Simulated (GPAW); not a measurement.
# Collinear magnetic orders of FeGe with GPAW

Aim: find out whether FeGe carries moments, and which collinear order costs least.

Program: GPAW 26.7.0. Level of theory: PBE; plane waves with GPAW's PAW setups, scalar-relativistic. Results are calculated unless marked as measured.

The database entry behind the starting cell differs from later determinations by our own check (about 0.2 % short), so it need not match the best structure at ambient conditions.

**1. The starting structure**

Symmetry: P2_13, No. 198, cubic system. The conventional cell has a = 4.689 Å, b = 4.689 Å, c = 4.689 Å, α = 90.00°, β = 90.00°, γ = 90.00°. Nearest to Fe lie 7 Ge at 2.38 to 2.64 Å. Ge has 7 Fe at 2.38 to 2.64 Å nearest. Farther neighbours are not listed.

**2. Order 1, typed as ferro ++++**

The parallel start comes first: it fits the smallest cell, keeps the most symmetry and shows whether parallel moments form.

The input, order1.py:

```python
import json
import numpy as np
from ase import Atoms
from ase.parallel import paropen, parprint
from gpaw import GPAW

atoms = Atoms(['Fe', 'Fe', 'Fe', 'Fe', 'Ge', 'Ge', 'Ge', 'Ge'],
    cell=[[4.689, 0.0, 0.0],
         [0.0, 4.689, 0.0],
         [0.0, 0.0, 4.689]],
    scaled_positions=[[0.135, 0.135, 0.135],
         [0.365, 0.865, 0.635],
         [0.635, 0.365, 0.865],
         [0.865, 0.635, 0.365],
         [0.842, 0.842, 0.842],
         [0.658, 0.158, 0.342],
         [0.342, 0.658, 0.158],
         [0.158, 0.342, 0.658]],
    pbc=True,
    magmoms=[2.8, 2.8, 2.8, 2.8, 0.0, 0.0, 0.0, 0.0])
atoms.calc = GPAW(mode={'name': 'pw', 'ecut': 550},
    xc='PBE',
    kpts={'size': (8, 8, 8), 'gamma': True},
    occupations={'name': 'fermi-dirac', 'width': 0.05},
    convergence={'density': 1e-05, 'energy': 1e-05},
    maxiter=200,
    symmetry={'tolerance': 1e-4},
    txt='order1.txt')
e = atoms.get_potential_energy(force_consistent=True)
res = {'free_energy': e, 'energy_sigma0': atoms.get_potential_energy(), 'fermi_energy': atoms.calc.get_fermi_level()}
res['moments'] = atoms.get_magnetic_moments().tolist()
res['total'] = atoms.get_magnetic_moment()
parprint('site moments (muB):', np.round(res['moments'], 3))
parprint(f"total moment: {res['total']:.3f} muB")
parprint(f'free energy: {e:.6f} eV')
atoms.calc.write('order1.gpw')
with paropen('results.json', 'w') as f:
    json.dump(res, f)
```

The run is started by

```console
$ OMP_NUM_THREADS=1 mpirun -n 4 gpaw python order1.py > order1.log
```

The log of the run:

```text
site moments (muB): [ 1.18   1.18   1.18   1.18  -0.045 -0.045 -0.045 -0.045]
total moment: 4.277 muB
free energy: -54.942954 eV

--- order1.txt ---
Input parameters:
  mode=PW(ecut=550),
  convergence={'density': 1e-05, 'energy': 1e-05},
  kpts=MonkhorstPack(size=(8, 8, 8), gamma=True),
  maxiter=200,
  occupations=Occupations(name='fermi-dirac', width=0.05),
  symmetry=Symmetry(tolerance=0.0001),
  xc=XC(name='PBE')

Diagonalizing LCAO Hamiltonian
Converting LCAO to pw mode
    .-----------.
   /|         Ge|
  / |           |
 *  |   FeFe    |
 |  Ge          |
 |  |        Fe |
 |  .--GeGe-----.
 | /           /
 |/Fe         /
 *-----------*

Atoms  # Å, Bohr magnetons
|   | symbol |        x |        y |        z |    initial magnetic moments |
|---|--------|----------|----------|----------|-----------------------------|
| 0 |     Fe | 0.633015 | 0.633015 | 0.633015 | ( 0.0000,  0.0000,  2.8000) |
| 1 |     Fe | 1.711485 | 4.055985 | 2.977515 | ( 0.0000,  0.0000,  2.8000) |
| 2 |     Fe | 2.977515 | 1.711485 | 4.055985 | ( 0.0000,  0.0000,  2.8000) |
| 3 |     Fe | 4.055985 | 2.977515 | 1.711485 | ( 0.0000,  0.0000,  2.8000) |
| 4 |     Ge | 3.948138 | 3.948138 | 3.948138 | ( 0.0000,  0.0000,  0.0000) |
| 5 |     Ge | 3.085362 | 0.740862 | 1.603638 | ( 0.0000,  0.0000,  0.0000) |
| 6 |     Ge | 1.603638 | 3.085362 | 0.740862 | ( 0.0000,  0.0000,  0.0000) |
| 7 |     Ge | 0.740862 | 1.603638 | 3.085362 | ( 0.0000,  0.0000,  0.0000) |

Unit cell  # Å
| periodic |        x |        y |        z |  lengths |    angles |
|----------|----------|----------|----------|----------|-----------|
|      yes | 4.689000 | 0.000000 | 0.000000 | 4.689000 | 90.000000 |
|      yes | 0.000000 | 4.689000 | 0.000000 | 4.689000 | 90.000000 |
|      yes | 0.000000 | 0.000000 | 4.689000 | 4.689000 | 90.000000 |

Number of symmetries: 3

BZ-sampling:
  Number of BZ points: 512
  Number of IBZ points: 90

  Monkhorst-Pack size: [8, 8, 8]
  Monkhorst-Pack shift: [0.0625, 0.0625, 0.0625]

K-points  # in reciprocal-cell coordinates
|     |                                coordinates |     weight |
|-----|--------------------------------------------|------------|
|   0 | (  0.00000000,   0.00000000,   0.00000000) | 0.00195312 |
|   1 | (  0.12500000,   0.00000000,  -0.12500000) | 0.01171875 |
|   2 | (  0.12500000,   0.00000000,   0.00000000) | 0.01171875 |
|   3 | (  0.12500000,   0.12500000,  -0.12500000) | 0.01171875 |
|   4 | (  0.12500000,   0.12500000,   0.00000000) | 0.01171875 |
|   5 | (  0.12500000,   0.12500000,   0.12500000) | 0.00390625 |
|   6 | (  0.25000000,  -0.12500000,  -0.25000000) | 0.01171875 |
|   7 | (  0.25000000,  -0.12500000,  -0.12500000) | 0.01171875 |
|   8 | (  0.25000000,  -0.12500000,   0.00000000) | 0.01171875 |
|   9 | (  0.25000000,  -0.12500000,   0.12500000) | 0.01171875 |
| ... |                                            |            |
|  89 | (  0.50000000,   0.50000000,   0.50000000) | 0.00195312 |

Plane wave coefficients: 3050
Cutoff: 550.0 eV

Spin-components: 2 (collinear spins)
Bands:           40
Projectors:      44
Spin-degeneracy: 1
Datatype:        complex128

Parallelization:
  kpt:    4
  domain: 1
  band:   1

Density:
  Valence electrons: 48.0
  Components: 2
  Grid points: [27 27 27]
  Charge: 0.0  # |e|

Potential:
  Grid points: [27 27 27]

species:
  Fe:
    name:    Iron
    Z:       26.0
    valence: 8
    core:    18
    charge:  0.0  # [|e|]
    compensation charges:
      type: gauss
      rc: 0.33  # [Å]
      lmax: 2
    cutoffs:
      filter: 2.06  # [Å]
      core: 2.67  # [Å]
    projectors
    | kind |    occ | energy [eV] | rcut [Å] |
    |------|--------|-------------|----------|
    |   4s |  2.000 |      -5.291 |    1.164 |
    |   4p |  0.000 |      -1.326 |    1.058 |
    |   3d |  6.000 |      -7.505 |    1.058 |
    |    s |        |      21.920 |    1.164 |
    |    p |        |      25.885 |    1.058 |
    |    d |        |      19.706 |    1.058 |

    Using partial waves for Fe as LCAO basis

  Ge:
    name:    Germanium
    Z:       32.0
    valence: 4
    core:    28
    charge:  0.0  # [|e|]
    compensation charges:
      type: gauss
      rc: 0.32  # [Å]
      lmax: 2
    cutoffs:
      filter: 1.77  # [Å]
      core: 3.42  # [Å]
    projectors
    | kind |    occ | energy [eV] | rcut [Å] |
    |------|--------|-------------|----------|
    |   4s |  2.000 |     -11.726 |    1.005 |
    |   4p |  2.000 |      -3.896 |    1.005 |
    |    s |        |      15.485 |    1.005 |
    |    p |        |      23.315 |    1.005 |
    |    d |        |       0.000 |    1.005 |

    Using partial waves for Ge as LCAO basis

Reference energy: -366868.369810  # eV

eigensolver:
  PPCG
  Converge bands: occupied
  niter=2

density mixing:
  MSR1-Mixer
  Pratt-step length: 0.05
  Maximum mixing coefficient: 0.75
  Old densities: 10
  SVD Regularization: 0.005
  Good broyden scale: 1.0
  Trust region scale: 1.0
  Backstep threshold: 4.0
  History deletion threshold: 6.0
  Fourier metric: weight=20.0, sigma=0.015

occupation numbers:
  Fermi-Dirac:
    width: 0.0500  # eV

poisson solver:
  ecut: 4400.0  # eV

xc functional:
  name: PBE with 2 nearest neighbor stencil

convergence criteria:
- Maximum integral of absolute [dens]ity change: 1e-05 electrons / valence electron
- Maximum [total energy] change in last 3 cyles: 1e-05 eV / valence electron
- Maximum integral of absolute [eigenst]ate change: 4e-08 eV^2 / valence electron
maximum number of iterations: 200

SCF iterations
|iter     |      energy | eigst |  dens |  magmom |
|---------|-------------|-------|-------|---------|
|iter:   1|       0s |  -55.005912 | +0.42 |       | +11.2224|
|iter:   2|       7s |  -54.626397 | -1.36 | -0.71 | +10.9728|
|iter:   3|      15s |  -54.412863 | -1.92 | -0.79 |  +9.7139|
|iter:   4|      22s |  -54.590556 | -1.89 | -0.95 |  +7.7895|
|iter:   5|      29s |  -54.796293 | -2.50 | -1.29 |  +6.1953|
|iter:   6|      37s |  -55.835930 | -1.85 | -1.54 |  +5.7237|
|iter:   7|      44s |  -54.881835 | -1.72 | -0.97 |  +5.0986|
|iter:   8|      51s |  -54.934496 | -2.51 | -1.58 |  +4.3285|
|iter:   9|      59s |  -54.906912 | -3.02 | -1.54 |  +4.3811|
|iter:  10|      66s |  -54.913005 | -3.26 | -2.06 |  +4.1727|
|iter:  11|      74s |  -54.913413 | -4.53 | -2.37 |  +4.2859|
|iter:  12|      82s |  -54.913740 | -4.66 | -2.85 |  +4.2618|
|iter:  13|      90s |  -54.913737c| -5.89 | -3.32 |  +4.2804|
|iter:  14|      97s |  -54.913740c| -6.41 | -3.72 |  +4.2789|
|iter:  15|     106s |  -54.913742c| -6.69 | -4.00 |  +4.2778|
|iter:  16|     114s |  -54.913736c| -6.91 | -3.94 |  +4.2778|
|iter:  17|     121s |  -54.913737c| -7.45c| -4.28 |  +4.2771|
|iter:  18|     129s |  -54.913739c| -7.85c| -4.40 |  +4.2769|
|iter:  19|     132s |  -54.913740c| -7.54c| -4.61 |  +4.2770|
|iter:  20|     136s |  -54.913740c| -7.92c| -5.02c|  +4.2771|

Converged in 20 steps
Energy contributions relative to reference atoms: (reference = -366868.369810)

Energy contributions:
  Kinetic:          86.712478
  Coulomb:         -70.612220
  Zero:              0.275013
  External:          0.000000
  Xc:              -71.259798
  Entropy:          -0.058427
  Spinorbit:         0.000000
  ----------------------------
  Free energy:     -54.942954
  Extrapolated:    -54.913740

dipole moment: (0.000489, 0.000489, 0.000489)  # |e|*Ang

Total magnetic moment: (0.000000, 0.000000, 4.277089)

Local magnetic moments
|        x |        y |         z |
|----------|----------|-----------|
| 0.000000 | 0.000000 |  1.180311 |  # Fe   0
| 0.000000 | 0.000000 |  1.180368 |  # Fe   1
| 0.000000 | 0.000000 |  1.180368 |  # Fe   2
| 0.000000 | 0.000000 |  1.180368 |  # Fe   3
| 0.000000 | 0.000000 | -0.044839 |  # Ge   4
| 0.000000 | 0.000000 | -0.044835 |  # Ge   5
| 0.000000 | 0.000000 | -0.044835 |  # Ge   6
| 0.000000 | 0.000000 | -0.044835 |  # Ge   7

Fermi level: 10.804
Eigenvalues  # (at kpt = [0.000, 0.000, 0.000])
| band index |      eig [eV] | occ [0-1] |      eig [eV] | occ [0-1] |
|------------|---------------|-----------|---------------|-----------|
|          0 |        -2.477 |     1.000 |        -2.544 |     1.000 |
|        ... |               |           |               |           |
|         15 |         8.159 |     1.000 |         9.044 |     1.000 |
|         16 |         8.761 |     1.000 |         9.413 |     1.000 |
|         17 |         8.761 |     1.000 |         9.413 |     1.000 |
|         18 |         8.761 |     1.000 |         9.413 |     1.000 |
|         19 |         9.928 |     1.000 |        10.953 |     0.048 |
|         20 |         9.928 |     1.000 |        10.953 |     0.048 |
|         21 |         9.931 |     1.000 |        10.953 |     0.048 |
|         22 |         9.931 |     1.000 |        11.100 |     0.003 |
|         23 |         9.931 |     1.000 |        11.100 |     0.003 |
|         24 |        10.487 |     0.998 |        11.790 |     0.000 |
|         25 |        10.487 |     0.998 |        11.790 |     0.000 |
|         26 |        10.487 |     0.998 |        11.790 |     0.000 |
|         27 |        12.561 |     0.000 |        13.068 |     0.000 |
|         28 |        12.561 |     0.000 |        13.068 |     0.000 |
|         29 |        12.561 |     0.000 |        13.068 |     0.000 |
|         30 |        13.522 |     0.000 |        14.178 |     0.000 |
|        ... |               |           |               |           |
|         39 |        19.103 |     0.000 |        19.157 |     0.000 |

No gap
No difference between direct/indirect transitions
```

Wall time 2.5 min (4 MPI ranks of Intel Xeon Platinum 8375C at 2.90GHz (Ice Lake), shared host); peak memory 1.3 GiB.

Spin moment in the augmentation sphere by atom:

| atom | spin moment in the augmentation sphere (μB) |
| --- | --- |
| Fe1 | 1.18 |
| Fe2 | 1.18 |
| Fe3 | 1.18 |
| Fe4 | 1.18 |
| Ge5 | -0.04 |
| Ge6 | -0.04 |
| Ge7 | -0.04 |
| Ge8 | -0.04 |

Read from the output:

- magnetization: 4.277 μB
- final state: ferromagnetic

After 20 cycles the largest moment stands at 1.18 μB.

**3. Start 2: antiferro ++--**

An opposed order shows whether the pairs that it reverses prefer unlike signs.

order2.py is the script of step 2 with these lines changed:

```diff
@@ -19,3 +19,3 @@
     pbc=True,
-    magmoms=[2.8, 2.8, 2.8, 2.8, 0.0, 0.0, 0.0, 0.0])
+    magmoms=[2.8, 2.8, -2.8, -2.8, 0.0, 0.0, 0.0, 0.0])
 atoms.calc = GPAW(mode={'name': 'pw', 'ecut': 550},
@@ -27,3 +27,3 @@
     symmetry={'tolerance': 1e-4},
-    txt='order1.txt')
+    txt='order2.txt')
 e = atoms.get_potential_energy(force_consistent=True)
@@ -35,3 +35,3 @@
 parprint(f'free energy: {e:.6f} eV')
-atoms.calc.write('order1.gpw')
+atoms.calc.write('order2.gpw')
 with paropen('results.json', 'w') as f:
```

The run is started by

```console
$ OMP_NUM_THREADS=1 mpirun -n 4 gpaw python order2.py > order2.log
```

The log of the run:

```text
site moments (muB): [ 0.939  0.939 -0.939 -0.939  0.003  0.003 -0.003 -0.003]
total moment: -0.000 muB
free energy: -54.733191 eV

--- order2.txt ---
Input parameters:
  mode=PW(ecut=550),
  convergence={'density': 1e-05, 'energy': 1e-05},
  kpts=MonkhorstPack(size=(8, 8, 8), gamma=True),
  maxiter=200,
  occupations=Occupations(name='fermi-dirac', width=0.05),
  symmetry=Symmetry(tolerance=0.0001),
  xc=XC(name='PBE')

Diagonalizing LCAO Hamiltonian
Converting LCAO to pw mode
    .-----------.
   /|         Ge|
  / |           |
 *  |   FeFe    |
 |  Ge          |
 |  |        Fe |
 |  .--GeGe-----.
 | /           /
 |/Fe         /
 *-----------*

Atoms  # Å, Bohr magnetons
|   | symbol |        x |        y |        z |    initial magnetic moments |
|---|--------|----------|----------|----------|-----------------------------|
| 0 |     Fe | 0.633015 | 0.633015 | 0.633015 | ( 0.0000,  0.0000,  2.8000) |
| 1 |     Fe | 1.711485 | 4.055985 | 2.977515 | ( 0.0000,  0.0000,  2.8000) |
| 2 |     Fe | 2.977515 | 1.711485 | 4.055985 | ( 0.0000,  0.0000, -2.8000) |
| 3 |     Fe | 4.055985 | 2.977515 | 1.711485 | ( 0.0000,  0.0000, -2.8000) |
| 4 |     Ge | 3.948138 | 3.948138 | 3.948138 | ( 0.0000,  0.0000,  0.0000) |
| 5 |     Ge | 3.085362 | 0.740862 | 1.603638 | ( 0.0000,  0.0000,  0.0000) |
| 6 |     Ge | 1.603638 | 3.085362 | 0.740862 | ( 0.0000,  0.0000,  0.0000) |
| 7 |     Ge | 0.740862 | 1.603638 | 3.085362 | ( 0.0000,  0.0000,  0.0000) |

Unit cell  # Å
| periodic |        x |        y |        z |  lengths |    angles |
|----------|----------|----------|----------|----------|-----------|
|      yes | 4.689000 | 0.000000 | 0.000000 | 4.689000 | 90.000000 |
|      yes | 0.000000 | 4.689000 | 0.000000 | 4.689000 | 90.000000 |
|      yes | 0.000000 | 0.000000 | 4.689000 | 4.689000 | 90.000000 |

Number of symmetries: 1

BZ-sampling:
  Number of BZ points: 512
  Number of IBZ points: 260

  Monkhorst-Pack size: [8, 8, 8]
  Monkhorst-Pack shift: [0.0625, 0.0625, 0.0625]

Plane wave coefficients: 3050
Cutoff: 550.0 eV

Spin-components: 2 (collinear spins)
Bands:           33
Projectors:      44
Spin-degeneracy: 1
Datatype:        complex128

Parallelization:
  kpt:    4
  domain: 1
  band:   1

Density:
  Valence electrons: 48.0
  Components: 2
  Grid points: [27 27 27]
  Charge: 0.0  # |e|

Potential:
  Grid points: [27 27 27]

[... setups left out ...]
Reference energy: -366868.369810  # eV

eigensolver:
  PPCG
  Converge bands: occupied
  niter=2

density mixing:
  MSR1-Mixer
  Pratt-step length: 0.05
  Maximum mixing coefficient: 0.75
  Old densities: 10
  SVD Regularization: 0.005
  Good broyden scale: 1.0
  Trust region scale: 1.0
  Backstep threshold: 4.0
  History deletion threshold: 6.0
  Fourier metric: weight=20.0, sigma=0.015

occupation numbers:
  Fermi-Dirac:
    width: 0.0500  # eV

poisson solver:
  ecut: 4400.0  # eV

xc functional:
  name: PBE with 2 nearest neighbor stencil

convergence criteria:
- Maximum integral of absolute [dens]ity change: 1e-05 electrons / valence electron
- Maximum [total energy] change in last 3 cyles: 1e-05 eV / valence electron
- Maximum integral of absolute [eigenst]ate change: 4e-08 eV^2 / valence electron
maximum number of iterations: 200

SCF iterations
|iter     |      energy | eigst |  dens |  magmom |
|---------|-------------|-------|-------|---------|
|iter:   1|       0s |  -54.894872 | +0.44 |       |  -0.0000|
|iter:   2|      18s |  -54.478755 | -1.13 | -0.77 |  -0.0000|
|iter:   3|      36s |  -54.214613 | -1.35 | -0.84 |  +0.0000|
|iter:   4|      54s |  -54.433317 | -1.74 | -1.04 |  -0.0004|
|iter:   5|      71s |  -54.871293 | -1.61 | -1.40 |  +0.0055|
|iter:   6|      89s |  -54.773353 | -1.34 | -1.24 |  -0.0110|
|iter:   7|     106s |  -54.661234 | -1.67 | -1.32 |  -0.0491|
|iter:   8|     124s |  -55.074774 | -1.60 | -1.61 |  -0.0684|
|iter:   9|     141s |  -54.702282 | -1.55 | -1.18 |  -0.0616|
|iter:  10|     159s |  -54.725016 | -2.19 | -1.64 |  -0.0662|
[... 16 iterations left out ...]
|iter:  27|     461s |  -54.703956c| -6.39 | -3.79 |  -0.0050|
|iter:  28|     479s |  -54.703956c| -6.62 | -4.07 |  -0.0020|
|iter:  29|     496s |  -54.703953c| -7.17 | -4.12 |  -0.0008|
|iter:  30|     514s |  -54.703957c| -7.32 | -4.28 |  +0.0000|
|iter:  31|     522s |  -54.703957c| -7.48c| -4.67 |  +0.0001|
|iter:  32|     532s |  -54.703958c| -7.47c| -4.87 |  +0.0002|
|iter:  33|     551s |  -54.703956c| -7.72c| -4.72 |  -0.0002|
|iter:  34|     569s |  -54.703961c| -6.49 | -4.36 |  -0.0006|
|iter:  35|     586s |  -54.703957c| -6.63 | -3.68 |  +0.0001|
|iter:  36|     595s |  -54.703955c| -7.69c| -5.17c|  -0.0000|

Converged in 36 steps
Energy contributions relative to reference atoms: (reference = -366868.369810)

Energy contributions:
  Kinetic:          83.956478
  Coulomb:         -68.248706
  Zero:              0.279029
  External:          0.000000
  Xc:              -70.661521
  Entropy:          -0.058472
  Spinorbit:         0.000000
  ----------------------------
  Free energy:     -54.733191
  Extrapolated:    -54.703955

dipole moment: (0.000489, 0.000495, 0.000493)  # |e|*Ang

Total magnetic moment: (0.000000, 0.000000, -0.000046)

Local magnetic moments
|        x |        y |         z |
|----------|----------|-----------|
| 0.000000 | 0.000000 |  0.939003 |  # Fe   0
| 0.000000 | 0.000000 |  0.939095 |  # Fe   1
| 0.000000 | 0.000000 | -0.939108 |  # Fe   2
| 0.000000 | 0.000000 | -0.939048 |  # Fe   3
| 0.000000 | 0.000000 |  0.003110 |  # Ge   4
| 0.000000 | 0.000000 |  0.003111 |  # Ge   5
| 0.000000 | 0.000000 | -0.003109 |  # Ge   6
| 0.000000 | 0.000000 | -0.003109 |  # Ge   7

Fermi level: 10.773
Eigenvalues  # (at kpt = [0.000, 0.000, 0.000])
| band index |      eig [eV] | occ [0-1] |      eig [eV] | occ [0-1] |
|------------|---------------|-----------|---------------|-----------|
|          0 |        -2.512 |     1.000 |        -2.512 |     1.000 |
|        ... |               |           |               |           |
|         15 |         8.748 |     1.000 |         8.748 |     1.000 |
|         16 |         9.089 |     1.000 |         9.089 |     1.000 |
|         17 |         9.117 |     1.000 |         9.117 |     1.000 |
|         18 |         9.326 |     1.000 |         9.326 |     1.000 |
|         19 |        10.131 |     1.000 |        10.131 |     1.000 |
|         20 |        10.321 |     1.000 |        10.321 |     1.000 |
|         21 |        10.369 |     1.000 |        10.369 |     1.000 |
|         22 |        10.560 |     0.986 |        10.560 |     0.986 |
|         23 |        10.845 |     0.193 |        10.845 |     0.193 |
|         24 |        10.917 |     0.053 |        10.917 |     0.053 |
|         25 |        11.140 |     0.001 |        11.140 |     0.001 |
|         26 |        11.453 |     0.000 |        11.453 |     0.000 |
|         27 |        12.662 |     0.000 |        12.662 |     0.000 |
|         28 |        12.761 |     0.000 |        12.761 |     0.000 |
|         29 |        12.908 |     0.000 |        12.908 |     0.000 |
|         30 |        13.812 |     0.000 |        13.812 |     0.000 |
|        ... |               |           |               |           |
|         32 |        14.363 |     0.000 |        14.363 |     0.000 |

No gap
No difference between direct/indirect transitions
```

Elapsed: 11 min, on 4 MPI ranks; peak memory 1.9 GiB; 42 min of CPU time.

Spin moment in the augmentation sphere by atom:

| atom | spin moment in the augmentation sphere (μB) |
| --- | --- |
| Fe1 | 0.939 |
| Fe2 | 0.939 |
| Fe3 | -0.939 |
| Fe4 | -0.939 |
| Ge5 | 0.003 |
| Ge6 | 0.003 |
| Ge7 | -0.003 |
| Ge8 | -0.003 |

Numbers from this step:

| Property | Result |
| --- | --- |
| magnetization | 0 μB |
| final state | antiferromagnetic |

It lies 52.4 meV a seeded atom over the first start, and its largest moment is 0.939 μB against 1.18 μB.

[end of part 1 of 2]

[Logs and program files are shortened in this print: banners, set-up blocks, solver, clock and traceback lines can be left out without a mark of their own.]

[Logs are printed without paths, hosts, clocks, repeated set-up lines and the standing remarks that a program may print on its own settings, such as how far it seeks lower states.]

[Hosts, paths, dates, database ids (printed as entryN), source tags and the programs' standing remarks are cut or masked in the printed files.]

[Where a cell is said to come from a database of computed structures, the database is the Materials Project.]
